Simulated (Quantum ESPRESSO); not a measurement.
**Converging the k-point mesh: LiF (I4mm, 2 atoms in the cell)**

```xyz
2
Lattice="0.0000 2.0210 2.0210 2.0210 0.0000 2.0210 2.0210 2.0210 0.0000" Properties=species:S:1:pos:R:3 pbc="T T T"
Li     0.0000     0.0000     0.0500
F      2.0210     2.0210     2.0210
```

Computed with PBE, PseudoDojo standard norm-conserving (PBE) pseudopotentials (plane waves; Quantum ESPRESSO).

Base settings: ecutwfc = 85 Ry; occupations = smearing; smearing = fd; degauss = 0.0036749 Ry; potentials = {Li: Li.upf, F: F.upf}; K_POINTS = automatic 10 10 10 0 0 0; conv_thr = 1e-10 Ry; mixing_beta = 0.3.

The second cell is the first with its lattice scaled by 0.98.

Only quantities that move along the ladder and can be compared are tabulated.

The count of work is k-points × plane waves × bands × iterations; it is no time. 

The starting cell has typed, rounded lattice constants, without a prior relaxation at this level. Its lattice was rescaled by up to half a per cent. One atom was moved a little off its site on purpose.

```tsv
K_POINTS	free energy less the last step's (meV/atom)	energy of the compressed cell less the first (meV/atom)	pressure (GPa)	largest difference of a force vector from the last step's (eV/Å)	gap on the mesh (eV)	count of work / last
automatic 2 2 2 0 0 0	158.80	27.05	6.17	0.027	8.870	0.0020
automatic 3 3 3 0 0 0	9.56	11.66	1.46	0.002	9.004	0.0030
automatic 4 4 4 0 0 0	0.79	10.56	1.12	0.000	9.017	0.0065
automatic 5 5 5 0 0 0	0.07	10.45	1.09	0.000	9.018	0.0090
automatic 6 6 6 0 0 0	0.01	10.44	1.09	0.000	9.018	0.015
automatic 7 7 7 0 0 0	0.00	10.44	1.09	0.000	9.018	0.020
automatic 8 8 8 0 0 0	0.00	10.44	1.09	0.000	9.018	0.030
automatic 9 9 9 0 0 0	0.00	10.43	1.09	0.000	9.018	0.038
automatic 10 10 10 0 0 0	0.00	10.43	1.09	0.000	9.018	0.051
automatic 11 11 11 0 0 0	0.00	10.44	1.09	0.000	9.018	0.063
automatic 12 12 12 0 0 0	0.00	10.44	1.09	0.000	9.018	0.082
automatic 13 13 13 0 0 0	0.00	10.44	1.09	0.000	9.018	0.098
automatic 15 15 15 0 0 0	0.00	10.43	1.09	0.000	9.017	0.14
automatic 16 16 16 0 0 0	0.00	10.43	1.09	0.000	9.017	0.18
automatic 18 18 18 0 0 0	0.00	10.44	1.09	0.000	9.017	0.24
automatic 20 20 20 0 0 0	0.00	10.44	1.09	0.000	9.017	0.32
automatic 22 22 22 0 0 0	0.00	10.43	1.09	0.000	9.017	0.42
automatic 25 25 25 0 0 0	0.00	10.43	1.09	0.000	9.017	0.59
automatic 27 27 27 0 0 0	0.00	10.43	1.09	0.000	9.017	0.74
automatic 30 30 30 0 0 0	0.00	10.44	1.09	0.000	9.017	1.0
```

Coarsest K_POINTS that holds the free energy within 5 meV/atom of the last step, with all finer ones: automatic 4 4 4 0 0 0, at 0.0065 of the last step's count of work; the step before is off by 9.6 meV/atom.

Coarsest K_POINTS that holds the forces within 0.02 eV/Å of the last step, with all finer ones: automatic 3 3 3 0 0 0, at 0.0030 of the last step's count of work; the step before is off by 0.027 eV/Å.

Coarsest K_POINTS that holds the pressure within 0.1 GPa of the last step, with all finer ones: automatic 4 4 4 0 0 0, at 0.0065 of the last step's count of work; the step before is off by 0.37 GPa.
